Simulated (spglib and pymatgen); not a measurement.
CrGa: one structure

Space group R-3m, hexagonal axes (No. 166); a = b = 12.7124 Å, c = 7.8417 Å, α = β = 90.00°, γ = 120.00°

```json
[
 {"atom": "Cr", "site": "3b", "symmetry": "-3m", "x": "0.0000", "y": "0.0000", "z": "0.5000"},
 {"atom": "Cr", "site": "18h", "symmetry": ".m", "x": "0.1146", "y": "0.2292", "z": "0.0834"},
 {"atom": "Cr", "site": "18h", "symmetry": ".m", "x": "0.1444", "y": "0.0722", "z": "0.2491"},
 {"atom": "Ga", "site": "3a", "symmetry": "-3m", "x": "0.0000", "y": "0.0000", "z": "0.0000"},
 {"atom": "Ga", "site": "18h", "symmetry": ".m", "x": "0.0991", "y": "0.5496", "z": "0.0925"},
 {"atom": "Ga", "site": "18g", "symmetry": ".2", "x": "0.3851", "y": "0.3851", "z": "0.5000"}
]
```

Task: List the strongest reflections for Cu Kα radiation (λ = 1.54184 Å).

Result: Simulated powder pattern, Cu Kα, λ = 1.54184 Å (kinematic, ideal powder, no thermal factors, no anomalous dispersion; the 30 strongest lines at most, above 1 %, up to 2θ = 90°):

```csv
2θ (°),I/Imax (%),hkl
27.94,4.6,(2 0 -2 2)
31.44,12,(1 3 -4 1)
34.31,11,(0003)
34.54,15,(4 0 -4 1)
37.19,10,(1 1 -2 3)
37.41,11,(3 2 -5 1)
42.46,100,(3 0 -3 3)+(0 3 -3 3)
42.58,77,(2 3 -5 2)
42.65,46,(0 5 -5 1)
42.67,63,(3 3 -6 0)
47.35,10,(5 0 -5 2)
47.42,24,(5 1 -6 1)
49.35,6.7,(0 2 -2 4)
49.69,4.4,(6 0 -6 0)
51.53,6.7,(2 1 -3 4)
51.68,5.7,(1 4 -5 3)+(4 1 -5 3)
61.77,9.3,(6 0 -6 3)+(0 6 -6 3)
63.54,7.9,(0 5 -5 4)
63.67,3.8,(5 2 -7 3)+(2 5 -7 3)
71.07,6.5,(4 5 -9 2)
71.12,6.0,(2 7 -9 1)
72.84,13,(8 0 -8 2)
74.66,11,(5 5 -10 0)
77.53,16,(3 0 -3 6)+(0 3 -3 6)
77.72,3.7,(1 5 -6 5)
77.87,7.9,(3 5 -8 4)+(7 0 -7 4)
77.98,15,(3 6 -9 3)+(6 3 -9 3)
79.59,5.0,(6 2 -8 4)
87.92,6.8,(5 3 -8 5)+(0 7 -7 5)
89.87,4.6,(2 8 -10 3)+(8 2 -10 3)
```

Structure: Materials Project mp-1182452, relaxed with DFT. Analysis: spglib and pymatgen, 0.01 Å.
